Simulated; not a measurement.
# The perfect armchair germanene nanoribbon (N = 5, F edges), part 2 of 4

What gap, if any, does the armchair germanene nanoribbon (N = 5, F edges) have, and how does it change with the functional and under strain?

DFT PBE, plane waves, PAW; relaxation of a wire's period (the session's first sound run).

So far. Step 2 (Relaxing the period): The cell's length comes to 7.091 Å with spin left out.

### 3. Bands of the perfect wire

This step: DFT PBE, plane waves, PAW; channels and complex bands of a perfect wire.

At the relaxed period the Bloch states of the perfect wire are found at each energy: those that move forward count the open channels, and those that decay describe how a disturbance dies away inside the wire itself. An energy step of 0.035 eV is under the 0.039 eV that the program asks for its thermal average at 300 K.

Contents of input.yaml:

```yaml
crystal:
  lattice:
    - [18.241, 0.0, 0.0]
    - [0.0, 7.67, 0.0]
    - [0.0, 0.0, 7.0910201151]
  atoms:
    - { symbol: Ge, position: [0.28586909, 0.577996509, 0.012538254] }
    - { symbol: Ge, position: [0.500000267, 0.539330279, 0.999327916] }
    - { symbol: Ge, position: [0.714131444, 0.577996509, 0.012538254] }
    - { symbol: Ge, position: [0.28586909, 0.422003491, 0.320795079] }
    - { symbol: Ge, position: [0.500000267, 0.460669721, 0.334005417] }
    - { symbol: Ge, position: [0.714131444, 0.422003491, 0.320795079] }
    - { symbol: F, position: [0.203497552, 0.445148757, 0.450122015] }
    - { symbol: F, position: [0.796502982, 0.445148757, 0.450122015] }
    - { symbol: Ge, position: [0.389506106, 0.546032583, 0.501942234] }
    - { symbol: Ge, position: [0.610494428, 0.546032583, 0.501942234] }
    - { symbol: Ge, position: [0.389506106, 0.453967417, 0.831391099] }
    - { symbol: Ge, position: [0.610494428, 0.453967417, 0.831391099] }
    - { symbol: F, position: [0.203497552, 0.554851243, 0.883211318] }
    - { symbol: F, position: [0.796502982, 0.554851243, 0.883211318] }
kpoints:
  mp_grid: { grid: [1, 1, 12] }
  band_path: { path: ["Γ", Z], npoints: 50 }
scf:
  occupations: { method: fermi_dirac, width: 0.05 }
hamiltonian:
  xc: pbe
output:
  transmission:
    e_range: [-2, 2]
    de: 0.035
    kmesh: [1, 1]
    reduced_basis: true
    leads: [[0, 0]]
  dos: { e_range: [-5, 4] }
  write_potential: true
  write_density: true
  volumetric_format: npy
  elf: true
```

Command:

```sh
$ dft run input.yaml --threads 8 --pin off --max-ram 16384MiB --backend cpu --events-out ev --progress --plain --runs-dir out
```

Numbers of over 12 decimals in the logs are rounded to 6 here.

Log:

```text
[...]
Crystal: 14 atoms, lattice volume = 992.094 Å³
Basis set: ecut = 420 eV, 19407 PW (Γ)
Bands: 101, of which v1, the nominal top of the filled ones, is band 84 counted from 1 (83 counted from 0)
Symmetry: 4 space group operations
[...]
k-points: 7 of 12
[...]
SCF iter   1: F=—  HF=-46178.031045 eV  |F-HF|=—  |Δ(HF+E_count)|=         —  Δρ=2.01e-3  dr2=8.22e-2  ethr=1.77e-3  ⟨swp⟩=6.3  Hψ=2617  notcnv=0  defer=17
[...]
SCF iter   8: F=-46178.031542 eV  HF=-46178.031542 eV  |F-HF|=1.61e-7  |Δ(HF+E_count)|=   3.34e-7  Δρ=2.64e-6  dr2=4.78e-8  ethr=5.95e-11  ⟨swp⟩=10.9  Hψ=2265  notcnv=0
SCF 1 converged in 8 iterations: F = -46178.031542 eV  dr2 = 4.78e-8
[...]
NSCF: frozen V_eff on 51 k-points
transmission: 9 of 54 steps passed
transmission: 18 of 54 steps passed
[...]
transmission: 54 of 54 steps passed
WARN: The output density's exchange-correlation potential varies sharply where the density is thin. Do not read a vacuum level from v_tot or v_xc, or from such a field of the output density. On a cell that repeats whose density bears no net charge and no dipole along the vacuum's axis use v_es (v_loc + v_h of the components); under efield.dipole_correction with no amplitude use v_es + v_field, which holds any externa [...]
Second SCF, for the conductance: iteration 1, dr2 2.293e-5 eV
Second SCF, for the conductance: iteration 2, dr2 1.953e-5 eV
Second SCF, for the conductance: iteration 3, dr2 4.463e-6 eV
Second SCF, for the conductance: iteration 4, dr2 2.152e-7 eV
Second SCF, for the conductance: iteration 5, dr2 8.879e-9 eV
transmission: 9 of 54 steps passed
transmission: 18 of 54 steps passed
[...]
transmission: 54 of 54 steps passed
SCF converged after 8 iterations
Free energy (F): -46178.031542 eV
[...]
Internal energy: -46178.020192 eV  (E = F + TS)
E sigma→0 (E₀):  -46178.025867 eV
Entropy (-TS):   -0.011350 eV (-0.811 meV/atom)
Fermi energy:    -1.843438 eV
[...]
--- Band table (eV; the first three rows and the last of 7) ---
  k-point 0: bands = [... 80 lower, -2.8071, -2.7926, -2.5770, -1.8870, -1.7999, -1.3315, -0.7988, -0.5854, ... 13 higher]
  k-point 1: bands = [... 80 lower, -2.9578, -2.7586, -2.6233, -2.0996, -1.5882, -1.2364, -0.8071, -0.5396, ... 13 higher]
  k-point 2: bands = [... 80 lower, -2.9000, -2.8350, -2.6545, -2.3439, -1.3465, -1.0192, -0.8236, -0.4179, ... 13 higher]
  k-point 6: bands = [... 80 lower, -3.2584, -3.0909, -3.0162, -2.8998, -0.9284, -0.5964, -0.5738, -0.0755, ... 13 higher]
--- Transmission ---
  basis      : 1221 plane waves across, 9 finite elements along
  points     : 1, standing for a mesh of 1 x 1
  filling    : by a second SCF (5 iterations) under fermi_dirac of width 0.025852 eV on a mesh of 1 x 1 x 33, whose Fermi level is -1.843514 eV
  energies   : 115 from -2.000000 to 1.990000 eV about the Fermi level, 0.035000 eV apart; the leads are filled to 0.000000 eV, and channels, transmission and decay are at -0.005000 eV
  crystal 0  : Ge10F4, at the sites [0, 0], period 7.0910 Å: whole cells are its period
    offset         : up to 0.0000 Å between an atom of the period and one for which it stands
    filled         : 0.1 meV over the level at which it is neutral
    channels       : 0.000000e0 a spin
    conductance    : 1.7571e13 S/m² at 300 K; may be off by some 0.3 % by where its bands' edges are placed, 0.0 % from the distance to neutral
    slowest decay  : 0.0125 /Å at (0.0000, 0.0000)
```

The job ended after 7.7 min (8 threads of Intel Xeon 6975P-C (Granite Rapids), shared host; peak memory 5.3 GiB; 34 min of CPU time).

Numbers from this step:

| Quantity | Value |
| --- | --- |
| energy at zero smearing | -46178.0259 eV |
| channels at the energy nearest the Fermi level, one spin | 0 |
| conductance of the lead as this run defines it | 0.3173 G₀ |
| slowest decay in the lead at the energy nearest the Fermi level | 0.0125 Å⁻¹ |
| band gap | 0.08711 eV |

Open channels of the lead, one spin against energy, zero at the Fermi level:

```
energy (eV)  open channels of the lead, one spin
     -2.000                                    2
     -1.895                                    1
     -1.790                                    3
     -1.685                                    1
     -1.615                                    2
     -1.510                                    4
     -1.405                                    3
     -1.300                                    2
     -1.195                                    4
     -1.090                                    5
     -0.985                                    6
     -0.915                                    4
     -0.810                                    2
     -0.705                                    1
     -0.600                                    1
     -0.495                                    1
     -0.390                                    1
     -0.285                                    1
     -0.215                                    1
     -0.110                                    1
     -0.005                                    0
      0.100                                    1
      0.205                                    1
      0.310                                    1
      0.415                                    1
      0.485                                    1
      0.590                                    2
      0.695                                    2
      0.800                                    2
      0.905                                    2
      1.010                                    1
      1.115                                    2
      1.185                                    2
      1.290                                    3
      1.395                                    3
      1.500                                    3
      1.605                                    3
      1.710                                    3
      1.815                                    1
      1.885                                    1
```

The slowest values at each energy, most degenerate partners merged, listed up to 1.5 1/Å. Im kz of the slowest decaying states against energy, zero at the Fermi level:

```csv
energy (eV),decay 1 (Å⁻¹),decay 2 (Å⁻¹),decay 3 (Å⁻¹),decay 4 (Å⁻¹)
-2.000,0.106,0.289,0.643,0.695
-1.790,0.0692,0.224,0.640,0.696
-1.615,0.0133,0.0820,0.137,0.638
-1.405,0.038,0.0571,0.0893,0.640
-1.195,0.0327,0.0857,0.602,0.688
-0.985,0.536,0.572,0.682,0.969
-0.810,0.0690,0.106,0.425,0.568
-0.600,0.0885,0.158,0.177,0.302
-0.390,0.120,0.181,0.186,0.335
-0.215,0.129,0.188,0.201,0.344
-0.005,0.0125,0.126,0.195,0.213
0.205,0.110,0.197,0.219,0.333
0.415,0.0685,0.195,0.221,0.313
0.590,0.190,0.220,0.287,0.373
0.800,0.177,0.214,0.227,0.325
1.010,0.0291,0.148,0.204,0.222
1.185,0.0882,0.189,0.232,0.239
1.395,0.173,0.223,0.226,0.327
1.605,0.191,0.199,0.201,0.384
1.815,0.0337,0.158,0.164,0.173
```

The electronic bands at the labelled points (eV, zero at the Fermi level):

```csv
point,band 81,band 82,band 83,band 84,band 85,band 86,band 87,band 88
Γ,-0.96,-0.95,-0.73,-0.04,0.04,0.51,1.04,1.26
halfway,-1.27,-0.94,-0.85,-0.73,0.73,0.95,1.13,1.54
Z,-1.42,-1.25,-1.17,-1.06,0.92,1.25,1.27,1.77
```

ELF in the ca plane at fractional y = 0.445, with atoms of Ge and F within 0.2 Å of it. It is the smooth field of the valence electrons, not physical close to the nuclei.

Ten even steps from '0' (0.00) to '9' (0.80), each cell a mean:
```
00000000000000000000
00000000000000000000
00000000100000000000
10000035775310012333
20000159989830036886
22465335788620024553
34786201232100001233
54455434676322346787
52111346654457642356
52000135543468620135
64344556776444555677
34686311355210124554
44676422466311135665
64223467765456544567
52000134433468620035
63112456765456654567
44565312565211235675
24786211333100001122
21243247889830025764
20000159999730026775
10000024553200001222
00000000000000000000
00000000000000000000
00000000000000000000
```
Columns run along c (7.1 Å), rows up along a (18.2 Å). Atoms in or near the plane, at fractional coordinates: Ge at (0.32, 0.29), Ge at (0.33, 0.50), Ge at (0.32, 0.71), F at (0.45, 0.20), F at (0.45, 0.80), Ge at (0.83, 0.39), Ge at (0.83, 0.61).

Valence density in the ca plane at fractional y = 0.445, with atoms of Ge and F within 0.2 Å of it. It is the smooth field of the valence electrons, not physical close to the nuclei.

Ten steps, logarithmic in the rise over the least value, from '0' (0 e/Å³) to '9' (23 e/Å³), each cell a mean:
```
00000000000000000000
00000000000000000000
00000000000000000000
00000001221000000000
00000014776200001221
00011223564100001111
11123698421000000011
11112465321000011111
10000011222111247642
10000001222212269952
11001122221111112222
32112598521000001122
22112477421000001122
10000111221111124422
10000001223222269952
10000112222111134431
11112587321000000111
11112687321000000011
00000124675200001121
00000013675200001111
00000000110000000000
00000000000000000000
00000000000000000000
00000000000000000000
```
Columns run along c (7.1 Å), rows up along a (18.2 Å). Atoms in or near the plane, at fractional coordinates: Ge at (0.32, 0.29), Ge at (0.33, 0.50), Ge at (0.32, 0.71), F at (0.45, 0.20), F at (0.45, 0.80), Ge at (0.83, 0.39), Ge at (0.83, 0.61).

Electrostatic potential energy in the ca plane at fractional y = 0.445, with atoms of Ge and F within 0.2 Å of it. With pseudopotentials it is smooth inside the atoms' cores, unlike the true potential.

Values in eV, 13 rows by 16 columns, each cell a mean:
```
  4   4   4   4   4   4   4   4   4   4   4   4   4   4   4   4
  4   4   4   4   4   4   4   4   4   5   5   5   5   5   4   4
  2   2   2   1   0  -2 -23 -32 -18   3   5   5   4   3   2   2
 -8  -5  -4 -14 -32 -35 -29 -12  -1   2   3   3   2   1  -1  -5
 -2  -1   0  -2  -8 -10  -9 -10 -11  -6  -2  -7 -19 -24 -20  -9
 -3  -1   0  -1  -4  -8  -8 -10 -10  -5  -2  -7 -19 -23 -20 -10
-20 -11  -4 -11 -30 -36 -32 -14  -2   1   2   1   1  -1  -7 -17
 -2   0   1   0  -2  -4  -6 -12 -14  -7  -3  -9 -24 -28 -25 -11
 -3  -1  -1  -5 -13 -15 -13  -9  -8  -4  -1  -4 -14 -18 -15  -7
 -7  -4  -3 -13 -28 -31 -28 -15  -2   2   3   3   3   2  -1  -4
  3   3   3   2   2   0 -20 -27 -15   3   5   5   4   3   2   3
  4   4   4   4   4   4   4   4   5   5   5   5   5   5   4   4
  4   4   4   4   4   4   4   4   4   4   4   4   4   4   4   4
```
Columns run along c (7.1 Å; values clipped at the 3rd and 97th percentile), rows up along a (18.2 Å). Atoms in or near the plane, at fractional coordinates: Ge at (0.32, 0.29), Ge at (0.33, 0.50), Ge at (0.32, 0.71), F at (0.45, 0.20), F at (0.45, 0.80), Ge at (0.83, 0.39), Ge at (0.83, 0.61).

By hand: the program gives 1.7571 × 10^13 S/m² over the cell's cross-section of 139.91 Å² = 1.399 × 10^-18 m², so one cell conducts 2.458 × 10^-5 S. Divided by G0 = 2e²/h = 7.748 × 10^-5 S this is 0.317 G0, a resistance of 40.7 kΩ.

At the computed energy nearest the Fermi level there are 0 channels a spin, and the thermal average gives 0.317 G₀; the gap is 0.09 eV.

### 4. Another level of theory, level LDA, cutoff 420 eV

This step: DFT LDA, plane waves, PAW; bands of a perfect wire at the PBE geometry.

The atoms stay at the PBE geometry and the functional changes. At fixed atoms LDA and the gradient-corrected functionals usually give like bands; this run checks that. Against the first PBE run of this kind, the mesh along the wire has 9 points against 12.

input.yaml: that of step 3 with these lines changed.

```diff
@@ -21,3 +21,3 @@
 kpoints:
-  mp_grid: { grid: [1, 1, 12] }
+  mp_grid: { grid: [1, 1, 9] }
   band_path: { path: ["Γ", Z], npoints: 50 }
@@ -26,14 +26,2 @@
 hamiltonian:
-  xc: pbe
-output:
-  transmission:
-    e_range: [-2, 2]
-    de: 0.035
-    kmesh: [1, 1]
-    reduced_basis: true
-    leads: [[0, 0]]
-  dos: { e_range: [-5, 4] }
-  write_potential: true
-  write_density: true
-  volumetric_format: npy
-  elf: true
+  xc: lda
```

Log:

```text
[...]
Crystal: 14 atoms, lattice volume = 992.094 Å³
Basis set: ecut = 420 eV, 19407 PW (Γ)
Bands: 101, of which v1, the nominal top of the filled ones, is band 84 counted from 1 (83 counted from 0)
Symmetry: 4 space group operations
[...]
k-points: 5 of 9
[...]
SCF iter   1: F=—  HF=-45324.423717 eV  |F-HF|=—  |Δ(HF+E_count)|=         —  Δρ=5.26e-3  dr2=2.81e-1  ethr=1.77e-3  ⟨swp⟩=6.4  Hψ=1867  notcnv=0  defer=14
[...]
SCF iter   8: F=-45324.383829 eV  HF=-45324.383829 eV  |F-HF|=7.04e-8  |Δ(HF+E_count)|=   1.30e-7  Δρ=1.66e-6  dr2=3.33e-8  ethr=5.95e-11  ⟨swp⟩=11.8  Hψ=1700  notcnv=0
SCF 1 converged in 8 iterations: F = -45324.383829 eV  dr2 = 3.33e-8
[...]
SCF converged after 8 iterations
Free energy (F): -45324.383829 eV
[...]
Internal energy: -45324.369816 eV  (E = F + TS)
E sigma→0 (E₀):  -45324.376822 eV
Entropy (-TS):   -0.014014 eV (-1.001 meV/atom)
Fermi energy:    -2.110557 eV
[...]
--- Band table (eV; the first three rows and the last of 5) ---
  k-point 0: bands = [... 80 lower, -3.0736, -3.0664, -2.8406, -2.1527, -2.0684, -1.6042, -1.0714, -0.9644, ... 13 higher]
  k-point 1: bands = [... 80 lower, -3.1702, -3.0582, -2.9004, -2.4476, -1.7756, -1.4444, -1.0865, -0.8766, ... 13 higher]
  k-point 2: bands = [... 80 lower, -3.3064, -3.0443, -2.9385, -2.7655, -1.4629, -1.1788, -1.0597, -0.6570, ... 13 higher]
  k-point 4: bands = [... 80 lower, -3.5426, -3.3119, -3.2343, -3.1462, -1.2067, -0.9467, -0.8007, -0.4209, ... 13 higher]
```

Run time: 11 s. Hardware: 8 threads; peak memory 5 GiB.

This step gave:

| Item | Value |
| --- | --- |
| energy at zero smearing | -45324.3768 eV |
| band gap | 0.08427 eV |

The electronic bands at the labelled points (eV, zero at the Fermi level):

| point | band 81 | band 82 | band 83 | band 84 | band 85 | band 86 | band 87 | band 88 |
| --- | --- | --- | --- | --- | --- | --- | --- | --- |
| Γ | -0.96 | -0.96 | -0.73 | -0.04 | 0.04 | 0.51 | 1.04 | 1.15 |
| halfway | -1.27 | -0.93 | -0.84 | -0.73 | 0.72 | 0.94 | 1.12 | 1.52 |
| Z | -1.42 | -1.24 | -1.16 | -1.06 | 0.90 | 1.24 | 1.26 | 1.76 |

The gap is 0.0843 eV, against 0.0871 eV under PBE at the relaxed period.

### 5. Another level of theory, level PBEsol, cutoff 420 eV

This step: DFT PBEsol, plane waves, PAW; bands of a perfect wire at the PBE geometry.

The atoms stay at the PBE geometry and the functional changes. At fixed atoms LDA and the gradient-corrected functionals usually give like bands; this run checks that. Against the first PBE run of this kind, the mesh along the wire has 9 points against 12.

input.yaml: that of step 4 with these lines changed.

```diff
@@ -26,2 +26,2 @@
 hamiltonian:
-  xc: lda
+  xc: pbesol
```

Log:

```text
[...]
Crystal: 14 atoms, lattice volume = 992.094 Å³
Basis set: ecut = 420 eV, 19407 PW (Γ)
Bands: 101, of which v1, the nominal top of the filled ones, is band 84 counted from 1 (83 counted from 0)
Symmetry: 4 space group operations
[...]
k-points: 5 of 9
[...]
--- Band table (eV; the first three rows and the last of 5) ---
  k-point 0: bands = [... 80 lower, -2.8718, -2.8551, -2.6392, -1.9472, -1.8611, -1.3953, -0.8526, -0.6808, ... 13 higher]
  k-point 1: bands = [... 80 lower, -2.9743, -2.8525, -2.6991, -2.2431, -1.5668, -1.2345, -0.8679, -0.6024, ... 13 higher]
  k-point 2: bands = [... 80 lower, -3.1040, -2.8491, -2.7352, -2.5626, -1.2514, -0.9598, -0.8463, -0.4016, ... 13 higher]
  k-point 4: bands = [... 80 lower, -3.3422, -3.1121, -3.0402, -2.9370, -0.9864, -0.7300, -0.5792, -0.2027, ... 13 higher]
[key lines of the parts left out:]
SCF converged after 8 iterations
Free energy (F): -45730.249882 eV
Fermi energy:    -1.904143 eV
```

The job ended after 11 s (8 threads; peak memory 5 GiB).

The electronic bands at the labelled points (eV, zero at the Fermi level):

```csv
point,band 81,band 82,band 83,band 84,band 85,band 86,band 87,band 88
Γ,-0.97,-0.95,-0.73,-0.04,0.04,0.51,1.05,1.22
halfway,-1.27,-0.94,-0.85,-0.73,0.73,0.95,1.13,1.54
Z,-1.42,-1.25,-1.18,-1.06,0.92,1.25,1.27,1.77
```

The gap is 0.0861 eV, against 0.0871 eV under PBE at the relaxed period.

### 6. Another level of theory, level r2SCAN, cutoff 500 eV

This step: DFT r2SCAN, plane waves, PAW; bands of a perfect wire at the PBE geometry.

The atoms stay at the PBE geometry and the functional changes. r2SCAN also reads the kinetic-energy density; it often gives larger moments and wider gaps than PBE, at a higher cost. Against the first PBE run of this kind, the cutoff is 500 eV against 420 and the mesh along the wire has 9 points against 12.

input.yaml: that of step 5 with these lines changed.

```diff
@@ -26,2 +26,2 @@
 hamiltonian:
-  xc: pbesol
+  xc: r2scan
```

Log:

```text
[...]
Crystal: 14 atoms, lattice volume = 992.094 Å³
Basis set: ecut = 500 eV, 25113 PW (Γ), exchange–correlation on 540×240×216 points (64 copies of the dense FFT grid, shifted against one another)
Bands: 101, of which v1, the nominal top of the filled ones, is band 84 counted from 1 (83 counted from 0)
Symmetry: 4 space group operations
[...]
k-points: 5 of 9
[...]
--- Band table (eV; the first three rows and the last of 5) ---
  k-point 0: bands = [... 80 lower, -3.0716, -3.0369, -2.8243, -2.0867, -1.9871, -1.4817, -0.8845, -0.4610, ... 13 higher]
  k-point 1: bands = [... 80 lower, -3.2007, -3.0361, -2.8948, -2.3993, -1.6747, -1.3113, -0.9040, -0.3901, ... 13 higher]
  k-point 2: bands = [... 80 lower, -3.3040, -3.0807, -2.9319, -2.7395, -1.3342, -0.9963, -0.8992, -0.2723, ... 13 higher]
  k-point 4: bands = [... 80 lower, -3.5582, -3.3295, -3.2694, -3.1264, -1.0254, -0.7634, -0.5646, -0.1817, ... 13 higher]
[key lines of the parts left out:]
SCF converged after 8 iterations
Free energy (F): -46261.534948 eV
Fermi energy:    -2.036911 eV
```

Wall time 19 s (8 threads); peak memory 7.6 GiB.

The electronic bands at the labelled points (eV, zero at the Fermi level):

```
  point  band 81  band 82  band 83  band 84  band 85  band 86  band 87  band 88
      Γ    -1.03    -1.00    -0.79    -0.05     0.05     0.56     1.15     1.58
halfway    -1.34    -1.04    -0.91    -0.78     0.78     1.05     1.22     1.72
      Z    -1.49    -1.34    -1.28    -1.11     1.01     1.35     1.42     1.94
```

The gap is 0.0996 eV, against 0.0871 eV under PBE at the relaxed period.

### 7. Side by side

Times are for 8 threads of Intel Xeon 6975P-C (Granite Rapids), shared host. Results by setting:

```csv
no.,level,band gap (eV),time,memory (GiB)
1,LDA,0.08427,11 s,5.0
2,PBEsol,0.08606,11 s,5.0
3,r2SCAN,0.09962,19 s,7.6
```

(Continued in part 3 of 4.)

[Logs are printed without paths, hosts, clocks, repeated set-up lines and the standing remarks that a program may print on its own settings, such as how far it seeks lower states.]

[Hosts, paths, dates, database ids (printed as entryN), source tags and the programs' standing remarks are cut or masked in the printed files.]
